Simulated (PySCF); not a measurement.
Gas-phase reaction: 2 SbCl3 = Sb2 + 3 Cl2

Method: PySCF energies (xtb for GFN2) plus ideal-gas RRHO corrections (1 bar). † marks an energy on the PBE0/def2-TZVP geometry and frequencies; other levels use their own. CCSD(T) freezes the core. All species are closed-shell singlets. B3LYP is the form with VWN-RPA correlation. Sb: scalar-relativistic def2 core potential, no spin-orbit coupling. CCSD(T) isn't extrapolated to the basis-set limit; its ΔH°(298 K) is 815.3 kJ in def2-SVP and 857.4 kJ in def2-TZVPP. The harmonic model lacks anharmonicity and excited electronic states, which grow with temperature; levels with a mode under 35 cm⁻¹ are left out. Soft modes under 120 cm⁻¹ make the harmonic entropy rough for SbCl3.

ΔH° and ΔS° at 298 K: B3LYP/def2-TZVP† 873 kJ, 245 J/K; BLYP/def2-TZVP† 842 kJ, 245 J/K; CCSD(T)/def2-SVP† 815 kJ, 245 J/K; CCSD(T)/def2-TZVPP† 857 kJ, 245 J/K; GFN2-xTB 904 kJ, 234 J/K.

Task: With the heat capacities included, give log10 K (1 bar) at 500, 1000, 1200, 1400, 2000 K from B3LYP/def2-TZVP†, BLYP/def2-TZVP†, CCSD(T)/def2-SVP†, CCSD(T)/def2-TZVPP†, GFN2-xTB.

Result: 
```tsv
T (K)	B3LYP/def2-TZVP†	BLYP/def2-TZVP†	CCSD(T)/def2-SVP†	CCSD(T)/def2-TZVPP†	GFN2-xTB
500	-78.5	-75.3	-72.5	-76.9	-82.3
1000	-33.2	-31.6	-30.2	-32.4	-35.5
1200	-25.7	-24.4	-23.2	-25.1	-27.7
1400	-20.4	-19.3	-18.3	-19.8	-22.2
2000	-10.9	-10.1	-9.4	-10.5	-12.4
```
